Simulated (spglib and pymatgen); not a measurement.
Tc₃Pt structure problem

An unreduced description of a crystal follows.

```yaml
crystal:
  lattice:
    - [2.75694, -4.77516, 4.37228]
    - [0.00000, 0.00000, 4.37228]
    - [-5.51388, 0.00000, -4.37228]
  atoms:
    - { symbol: Pt, position: [0.43480, 0.15000, 0.72449] }
    - { symbol: Pt, position: [0.10147, 0.31666, 0.05782] }
    - { symbol: Tc, position: [0.45313, 0.64083, 0.23366] }
    - { symbol: Tc, position: [0.61063, 0.82583, 0.07616] }
    - { symbol: Tc, position: [0.08313, 0.82583, 0.54866] }
    - { symbol: Tc, position: [0.61063, 0.29833, 0.54866] }
    - { symbol: Tc, position: [0.92563, 0.16833, 0.23366] }
    - { symbol: Tc, position: [0.92563, 0.64083, 0.70615] }
```

Task: Reduce this cell to its standard setting and name the space group.

Result: Hexagonal, point group 6/mmm, Pearson symbol hP8; the primitive cell holds 8 atoms. Sites, in one of the equivalent choices of origin:

Space group P6₃/mmc (No. 194); a = b = 5.5139 Å, c = 4.3723 Å, α = β = 90.00°, γ = 120.00°

| atom | site | symmetry | x | y | z |
|---|---|---|---|---|---|
| Tc | 6h | mm2 | 0.1575 | 0.3150 | 0.2500 |
| Pt | 2d | -6m2 | 0.6667 | 0.3333 | 0.2500 |

Coordinates from mp-867281 of the Materials Project (computed, not measured). Worked out with spglib and pymatgen to 0.01 Å.
